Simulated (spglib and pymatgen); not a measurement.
Space group R3c, hexagonal axes (No. 161); a = 5.3920 Å, b = 5.3920 Å, c = 14.0171 Å, α = 90.00°, β = 90.00°, γ = 120.00°

```tsv
atom	site	symmetry	x	y	z
Ni	6a	3.	0.0000	0.0000	0.4982
Pb	6a	3.	0.0000	0.0000	0.2139
O	18b	1	0.0213	0.3879	0.2629
```

Question: Generate every atomic position in the conventional cell.

Answer: 30 atoms, in fractional coordinates:

```csv
atom,x,y,z
Ni,0.0000,0.0000,0.4982
Ni,0.0000,0.0000,0.9982
Ni,0.3333,0.6667,0.1649
Ni,0.3333,0.6667,0.6649
Ni,0.6667,0.3333,0.3315
Ni,0.6667,0.3333,0.8315
Pb,0.0000,0.0000,0.2139
Pb,0.0000,0.0000,0.7139
Pb,0.3333,0.6667,0.3806
Pb,0.3333,0.6667,0.8806
Pb,0.6667,0.3333,0.0472
Pb,0.6667,0.3333,0.5472
O,0.0213,0.3879,0.2629
O,0.0213,0.6334,0.7629
O,0.0333,0.3120,0.5962
O,0.0333,0.7212,0.0962
O,0.2788,0.3120,0.0962
O,0.2788,0.9667,0.5962
O,0.3546,0.0546,0.9296
O,0.3546,0.3001,0.4296
O,0.3666,0.3879,0.7629
O,0.3666,0.9787,0.2629
O,0.6121,0.6334,0.2629
O,0.6121,0.9787,0.7629
O,0.6880,0.7212,0.5962
O,0.6880,0.9667,0.0962
O,0.6999,0.0546,0.4296
O,0.6999,0.6454,0.9296
O,0.9454,0.3001,0.9296
O,0.9454,0.6454,0.4296
```

Structure: Materials Project mp-1078668, relaxed with DFT. (spglib and pymatgen; tolerance 0.01 Å.)
